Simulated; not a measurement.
By hand: energy of one form of MnO over another

We look at the energy of one form of MnO over another. The value is E(A) − E(B), in meV per atom.

A: MnO (wurtzite, P6₃mc), 4 atoms in the cell; this is a structure built by hand that this text hasn't matched to a measured one; spin state with PBE: moments up on 1 and down on 1 atoms, net moment 0.0 μB a cell.
```yaml
crystal:
  lattice:
    - [3.37608, 0.00000, 0.00000]
    - [-1.68804, 2.92377, 0.00000]
    - [0.00000, 0.00000, 5.35124]
  atoms:
    - { symbol: Mn, position: [0.00000, 0.00000, 0.99104] }
    - { symbol: O, position: [0.33333, 0.66667, 0.12275] }
    - { symbol: Mn, position: [0.33333, 0.66667, 0.49104] }
    - { symbol: O, position: [0.00000, 0.00000, 0.62275] }
```
Directions of the spins, in the order of the atoms (0 for none): + 0 - 0.

B: MnO (R-3m), 4 atoms in the cell; spin state with PBE: moments up on 1 and down on 1 atoms, net moment 0.0 μB a cell.
```xyz
4
Lattice="-1.5914 2.7563 0.0000 -3.1827 0.0000 0.0000 -1.5914 0.9188 4.9626" Properties=species:S:1:pos:R:3 pbc="T T T"
Mn    -1.5914     0.9188     4.9626
O     -1.5914     0.9188     1.2407
Mn    -3.1827     1.8375     2.4813
O     -4.7741     2.7563     3.7220
```
Directions of the spins, in the order of the atoms (0 for none): + 0 - 0.

Method: PAW, neutral cells at 0 K with nuclei at rest, on structures from PBE. The program runs with its default PAW set. Other levels take these structures. The lattices are those relaxed with PBE, so at other levels the solids can be strained, which adds to the spread. A dispersion term (D3(BJ), or D4 for r2SCAN) was computed beside these levels and is taken off wherever the name lacks it. The PAW files were made for PBE and serve at the other functionals too. Space groups of crystals are read within 0.01 Å. No Hubbard U is applied. Spin states are those reached from the starting moments, not proven ground states. The spin orders are those of the cells' starts and needn't be alike or lowest, so part of the difference is magnetic.

Total energies of the cells in eV, at zero smearing width. They compare only within one column; the weights balance every element.

```tsv
cell	atoms	weight	r2SCAN	LDA
A: MnO (wurtzite)	4	+1	-8947.40146	-8792.11006
B: MnO (R-3m)	4	−1	-8947.45299	-8792.03532
```

r2SCAN: (-8947.40146) − (-8947.45299) = 0.052 eV; dividing by 4 atoms gives 13 meV/atom.

LDA: (-8792.11006) − (-8792.03532) = -0.075 eV; dividing by 4 atoms gives -19 meV/atom.
